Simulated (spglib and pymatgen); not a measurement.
A powder of HoBO3 is trigonal.

Simulated powder pattern, Fe Kα, λ = 1.93735 Å (kinematic, ideal powder, no thermal factors, no anomalous dispersion; the 18 strongest lines at most, above 1 %, up to 2θ = 90°):

| 2θ (°) | I/Imax (%) |
|---|---|
| 29.25 | 100 |
| 37.64 | 89 |
| 40.68 | 7.8 |
| 45.74 | 36 |
| 50.39 | 3.3 |
| 55.22 | 27 |
| 60.67 | 18 |
| 61.99 | 22 |
| 62.85 | 40 |
| 74.43 | 22 |
| 76.82 | 8.3 |
| 79.17 | 18 |
| 80.35 | 8.5 |
| 84.61 | 12 |
| 88.09 | 4.0 |

### Question
Assign Miller indices and find the cell.

### Answer
Centring R, a = b = 4.985 Å, c = 16.720 Å, α = β = 90.00°, γ = 120.00°. Lines: 29.25° (0 1 -1 2), 37.64° (1 0 -1 4), 40.68° (0006), 45.74° (1 1 -2 0), 50.39° (1 1 -2 3), 55.22° (2 0 -2 2), 60.67° (0 2 -2 4), 61.99° (0 1 -1 8), 62.85° (1 1 -2 6), 74.43° (1 2 -3 2), 76.82° (1 0 -1 10), 79.17° (2 1 -3 4), 80.35° (2 0 -2 8), 84.61° (3 0 -3 0), 88.09° (0 0 0 12). The structure behind the pattern has space group R-3c, hexagonal axes (No. 167); the lines alone need not fix it.

The structure is the DFT-relaxed one (GGA, GGA+U or r2SCAN) of Materials Project entry mp-754409. Worked out with spglib and pymatgen to 0.01 Å.
